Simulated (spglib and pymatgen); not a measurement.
```cif
data_Eu4In16Ni4
_chemical_formula_sum 'Eu4 In16 Ni4'
_space_group_name_H-M_alt 'Cmcm'
_space_group_IT_number 63
_space_group_name_Hall '-C 2c 2'
_cell_length_a 4.53930
_cell_length_b 17.04131
_cell_length_c 7.25954
_cell_angle_alpha 90.000
_cell_angle_beta 90.000
_cell_angle_gamma 90.000
loop_
_space_group_symop_operation_xyz
  'x, y, z'
  '-x, -y, -z'
  '-x, -y, z+1/2'
  'x, y, -z+1/2'
  'x, -y, -z'
  '-x, y, z'
  '-x, y, -z+1/2'
  'x, -y, z+1/2'
  'x+1/2, y+1/2, z'
  '-x+1/2, -y+1/2, -z'
  '-x+1/2, -y+1/2, z+1/2'
  'x+1/2, y+1/2, -z+1/2'
  'x+1/2, -y+1/2, -z'
  '-x+1/2, y+1/2, z'
  '-x+1/2, y+1/2, -z+1/2'
  'x+1/2, -y+1/2, z+1/2'
loop_
_atom_site_label
_atom_site_type_symbol
_atom_site_symmetry_multiplicity
_atom_site_Wyckoff_symbol
_atom_site_fract_x
_atom_site_fract_y
_atom_site_fract_z
_atom_site_occupancy
Eu1 Eu 4 c 0.00000 0.12193 0.25000 1
In1 In 8 f 0.00000 0.30969 0.04867 1
In2 In 4 c 0.00000 0.07279 0.75000 1
In3 In 4 b 0.00000 0.50000 0.00000 1
Ni1 Ni 4 c 0.00000 0.22310 0.75000 1
```

Problem. Decompose the zone-centre vibrations into irreducible representations and say which are IR or Raman active.

Solution. Point group mmm, 12 atoms in the primitive cell, 36 modes. Γ = 5Ag + 4B1g + B2g + 5B3g + 2Au + 7B1u + 7B2u + 5B3u. Acoustic: B1u + B2u + B3u. IR active: 6B1u + 6B2u + 4B3u. Raman active: 5Ag + 4B1g + B2g + 5B3g. Silent: 2Au. (Labels as in phonopy's character tables, standard setting.)

Coordinates from mp-1103002 of the Materials Project (computed, not measured). Worked out with spglib and pymatgen to 0.01 Å.
